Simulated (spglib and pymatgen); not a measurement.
# Cs$_{2}$MnNiF$_{6}$: one structure

A powder of Cs2MnNiF6 is trigonal.

Simulated powder pattern, Cu Kα, λ = 1.54184 Å (kinematic, ideal powder, no thermal factors, no anomalous dispersion; the 18 strongest lines at most, above 1 %, up to 2θ = 90°):

```csv
2θ (°),I/Imax (%)
21.88,17
26.20,67
28.36,100
28.59,15
35.35,8.7
36.11,23
38.99,48
40.71,8.4
44.61,10
44.84,12
48.92,20
50.22,19
53.71,11
53.91,11
58.68,23
62.03,12
65.35,11
80.81,10
```

Problem. Index the lines and give the lattice centring and cell parameters.

Solution. Centring R, a = 6.293 Å, b = 6.293 Å, c = 30.469 Å, α = 90.00°, β = 90.00°, γ = 120.00°. Lines: 21.88° (0 1 -1 5), 26.20° (1 0 -1 7), 28.36° (1 1 -2 0), 28.59° (0 1 -1 8), 35.35° (0 0 0 12), 36.11° (2 0 -2 5), 38.99° (0 2 -2 7), 40.71° (2 0 -2 8), 44.61° (0 2 -2 10)+(0 0 0 15), 44.84° (0 1 -1 14), 48.92° (2 1 -3 7), 50.22° (3 0 -3 0), 53.71° (1 1 -2 15)+(2 1 -3 10), 53.91° (2 0 -2 14), 58.68° (2 2 -4 0), 62.03° (1 2 -3 14), 65.35° (1 3 -4 7), 80.81° (4 1 -5 0)+(1 0 -1 25). The structure behind the pattern has space group R3m, hexagonal axes (No. 160); the lines alone need not fix it.

Coordinates from mp-1226311 of the Materials Project (computed, not measured). Worked out with spglib and pymatgen to 0.01 Å.
